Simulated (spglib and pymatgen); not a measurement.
```
CELL_PARAMETERS angstrom
     -4.27494     4.27494     4.27494
      4.27494    -4.27494     4.27494
      4.27494     4.27494    -4.27494
ATOMIC_POSITIONS crystal
  Dy 0.00000 0.00000 0.50000
  Dy 0.00000 0.50000 0.00000
  Dy 0.50000 0.50000 0.50000
  Dy 0.50000 0.00000 0.00000
  Ga 0.75000 0.25000 0.50000
  Ga 0.25000 0.75000 0.50000
  Ga 0.50000 0.75000 0.25000
  Ga 0.50000 0.25000 0.75000
  Ga 0.25000 0.50000 0.75000
  Ga 0.75000 0.50000 0.25000
  Ga 0.70238 0.70238 0.00000
  Ga 0.29762 0.29762 0.00000
  Ga 0.00000 0.70238 0.70238
  Ga 0.00000 0.29762 0.29762
  Ga 0.70238 0.00000 0.70238
  Ga 0.29762 0.00000 0.29762
  Pd 0.00000 0.00000 0.00000
```

Question: Give the reciprocal lattice vectors (with 2π) and the volume of the Brillouin zone.

Answer: rows in 1/Å:
```
0.0000  0.7349  0.7349
0.7349  0.0000  0.7349
0.7349  0.7349  0.0000
```

Zone volume 0.7938 Å⁻³.

Question: How many irreducible k-points remain of a Γ-centred 4×4×4 mesh, with time reversal?

Answer: 8 of 64.

Question: Which high-symmetry points and path would a band plot use?

Answer: This is not unique; one that fits is the path of Hinuma et al. (seekpath, lattice type cI1): Γ–H, H–N, N–Γ, Γ–P, P–H, P–N.

| point | k1 | k2 | k3 |
|---|---|---|---|
| Γ | 0.0000 | 0.0000 | 0.0000 |
| H | 0.5000 | -0.5000 | 0.5000 |
| N | 0.0000 | 0.0000 | 0.5000 |
| P | 0.2500 | 0.2500 | 0.2500 |

Coordinates from mp-1188432 of the Materials Project (computed, not measured). Analysis: spglib and pymatgen, 0.01 Å.
